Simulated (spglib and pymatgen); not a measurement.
**Mn2FeSbO6 structure problem**

Space group P2₁/c (No. 14); a = 5.3179 Å, b = 5.4663 Å, c = 9.3679 Å, α = γ = 90.00°, β = 124.24°

```json
[
 {"atom": "Mn", "site": "4e", "symmetry": "1", "x": "0.7360", "y": "0.4504", "z": "0.2470"},
 {"atom": "Fe", "site": "2b", "symmetry": "-1", "x": "0.5000", "y": "0.5000", "z": "0.5000"},
 {"atom": "Sb", "site": "2c", "symmetry": "-1", "x": "0.0000", "y": "0.0000", "z": "0.5000"},
 {"atom": "O", "site": "4e", "symmetry": "1", "x": "0.3703", "y": "0.6905", "z": "0.0590"},
 {"atom": "O", "site": "4e", "symmetry": "1", "x": "0.2517", "y": "0.1942", "z": "0.0662"},
 {"atom": "O", "site": "4e", "symmetry": "1", "x": "0.1275", "y": "0.5556", "z": "0.2460"}
]
```

Question: Which reflections appear in the electron diffraction pattern down [001]?

Answer: one of each Friedel pair, out to 0.71 1/Å (kinematic intensities, thin crystal, no double diffraction; above 0.5 % of the strongest):

| hkl | g (1/Å) | d (Å) | I (%) |
|---|---|---|---|
| 100 | 0.227 | 4.396 | 2.7 |
| 110 | 0.292 | 3.426 | 3.7 |
| 1 -1 0 | 0.292 | 3.426 | 3.7 |
| 020 | 0.366 | 2.733 | 100 |
| 120 | 0.431 | 2.321 | 11 |
| 1 -2 0 | 0.431 | 2.321 | 11 |
| 210 | 0.490 | 2.039 | 1.4 |
| 2 -1 0 | 0.490 | 2.039 | 1.4 |
| 220 | 0.584 | 1.713 | 9.5 |
| 2 -2 0 | 0.584 | 1.713 | 9.5 |
| 130 | 0.594 | 1.683 | 15 |
| 1 -3 0 | 0.594 | 1.683 | 15 |
| 300 | 0.682 | 1.465 | 3.5 |
| 310 | 0.706 | 1.415 | 1.7 |
| 3 -1 0 | 0.706 | 1.415 | 1.7 |

Structure: Materials Project mp-1189105, relaxed with DFT. Worked out with spglib and pymatgen to 0.01 Å.
